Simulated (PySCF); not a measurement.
Gas-phase reaction: 2 SiI4 + 2 SiN → 4 SiI2 + N2

Method: PySCF energies (xtb for GFN2) plus ideal-gas RRHO corrections (1 bar). † marks an energy on the PBE0/def2-TZVP geometry and frequencies; other levels use their own. Open shells (unrestricted): SiN (multiplicity 2); the rest are closed-shell singlets. GFN2 has no spin-polarisation term. I: scalar-relativistic def2 core potential, no spin-orbit coupling. The harmonic model lacks anharmonicity and excited electronic states, which grow with temperature; levels with a mode under 35 cm⁻¹ are left out. Soft modes under 120 cm⁻¹ make the harmonic entropy rough for SiI4, SiI2.

ΔH° and ΔS° at 298 K: BLYP/def2-TZVP† -439 kJ, 216 J/K; GFN2-xTB -137 kJ, 208 J/K; M06-2X/def2-TZVP† -417 kJ, 216 J/K; PBE0/def2-QZVP† -384 kJ, 216 J/K; PBE0/def2-TZVP -389 kJ, 216 J/K; r2SCAN/def2-TZVP† -336 kJ, 216 J/K.

Question: With the heat capacities included, give log10 K (1 bar) at 600, 800, 1400, 2000, 2500 K from BLYP/def2-TZVP†, GFN2-xTB, M06-2X/def2-TZVP†, PBE0/def2-QZVP†, PBE0/def2-TZVP, r2SCAN/def2-TZVP†.

Answer: 
```json
[
 {"T (K)": "600", "BLYP/def2-TZVP†": "49.4", "GFN2-xTB": "22.6", "M06-2X/def2-TZVP†": "47.4", "PBE0/def2-QZVP†": "44.5", "PBE0/def2-TZVP": "45.0", "r2SCAN/def2-TZVP†": "40.3"},
 {"T (K)": "800", "BLYP/def2-TZVP†": "39.6", "GFN2-xTB": "19.5", "M06-2X/def2-TZVP†": "38.2", "PBE0/def2-QZVP†": "36.0", "PBE0/def2-TZVP": "36.4", "r2SCAN/def2-TZVP†": "32.9"},
 {"T (K)": "1400", "BLYP/def2-TZVP†": "26.9", "GFN2-xTB": "15.4", "M06-2X/def2-TZVP†": "26.1", "PBE0/def2-QZVP†": "24.9", "PBE0/def2-TZVP": "25.1", "r2SCAN/def2-TZVP†": "23.1"},
 {"T (K)": "2000", "BLYP/def2-TZVP†": "21.7", "GFN2-xTB": "13.5", "M06-2X/def2-TZVP†": "21.1", "PBE0/def2-QZVP†": "20.3", "PBE0/def2-TZVP": "20.4", "r2SCAN/def2-TZVP†": "19.0"},
 {"T (K)": "2500", "BLYP/def2-TZVP†": "19.2", "GFN2-xTB": "12.6", "M06-2X/def2-TZVP†": "18.7", "PBE0/def2-QZVP†": "18.0", "PBE0/def2-TZVP": "18.1", "r2SCAN/def2-TZVP†": "17.0"}
]
```
